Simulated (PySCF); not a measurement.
Gas-phase reaction: B₂H₆ + 2 Cl₂ → 2 BHCl₂ + 2 H₂

Method: PySCF energies plus ideal-gas RRHO corrections (1 bar). † marks an energy on the PBE0/def2-TZVP geometry and frequencies; other levels use their own. MP2 and CCSD(T) freeze the core. All species are closed-shell singlets. B3LYP is the form with VWN-RPA correlation. MP2 isn't extrapolated to the basis-set limit; its ΔH°(298 K) is -654.7 kJ in def2-SVP and -584.8 kJ in def2-TZVPP. CCSD(T) isn't extrapolated to the basis-set limit; its ΔH°(298 K) is -620.3 kJ in def2-SVP and -552.8 kJ in def2-TZVPP. The harmonic model lacks anharmonicity and excited electronic states, which grow with temperature; levels with a mode under 35 cm⁻¹ are left out.

ΔH° and ΔS° at 298 K: B3LYP/def2-TZVP† -529 kJ, 119 J/K; BLYP/def2-TZVP† -522 kJ, 119 J/K; CCSD(T)/def2-TZVPP† -553 kJ, 119 J/K; MP2/def2-TZVPP† -585 kJ, 119 J/K; PBE/def2-SVP -560 kJ, 116 J/K; PBE/def2-TZVP† -506 kJ, 119 J/K.

**Question.** With the heat capacities included, give log10 K (1 bar) at 500, 800, 1000, 1600, 2000 K from B3LYP/def2-TZVP†, BLYP/def2-TZVP†, CCSD(T)/def2-TZVPP†, MP2/def2-TZVPP†, PBE/def2-SVP, PBE/def2-TZVP†.

**Answer.** 
```json
[
 {"T (K)": "500", "B3LYP/def2-TZVP†": "61.7", "BLYP/def2-TZVP†": "60.9", "CCSD(T)/def2-TZVPP†": "64.1", "MP2/def2-TZVPP†": "67.5", "PBE/def2-SVP": "64.7", "PBE/def2-TZVP†": "59.2"},
 {"T (K)": "800", "B3LYP/def2-TZVP†": "41.3", "BLYP/def2-TZVP†": "40.8", "CCSD(T)/def2-TZVPP†": "42.8", "MP2/def2-TZVPP†": "44.9", "PBE/def2-SVP": "43.0", "PBE/def2-TZVP†": "39.7"},
 {"T (K)": "1000", "B3LYP/def2-TZVP†": "34.5", "BLYP/def2-TZVP†": "34.1", "CCSD(T)/def2-TZVPP†": "35.7", "MP2/def2-TZVPP†": "37.4", "PBE/def2-SVP": "35.8", "PBE/def2-TZVP†": "33.3"},
 {"T (K)": "1600", "B3LYP/def2-TZVP†": "24.3", "BLYP/def2-TZVP†": "24.1", "CCSD(T)/def2-TZVPP†": "25.1", "MP2/def2-TZVPP†": "26.1", "PBE/def2-SVP": "25.0", "PBE/def2-TZVP†": "23.5"},
 {"T (K)": "2000", "B3LYP/def2-TZVP†": "20.8", "BLYP/def2-TZVP†": "20.7", "CCSD(T)/def2-TZVPP†": "21.5", "MP2/def2-TZVPP†": "22.3", "PBE/def2-SVP": "21.3", "PBE/def2-TZVP†": "20.2"}
]
```
